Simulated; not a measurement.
Al (fcc), cell Al32, begun in the crystal structure [in the run: it stayed crystalline; mean temperature 300 K (target 300 K); density 2.75 g/cm³; 2×2×2 k-points, which a denser mesh shifts by -0.4 GPa in pressure and 0.08 eV/Å in forces]. 

Sketch as numbers the mass-weighted velocity spectrum (vibrational or phonon density of states, unit area over THz) that the program with r2SCAN gives.


```csv
f (THz),total
0.3,0.000
1.0,0.000
1.8,0.001
2.5,0.003
3.2,0.006
4.0,0.056
4.7,0.30
5.4,0.19
6.2,0.15
6.9,0.099
7.7,0.33
8.4,0.11
9.1,0.039
9.9,0.014
10.6,0.027
11.3,0.007
12.1,0.004
12.8,0.002
13.5,0.003
14.3,0.001
```
Each row is the mean over a bin 0.7 THz wide; the run resolves 0.6 THz. So small a cell holds few wavevectors, so the spectrum is spikier than the bulk's.
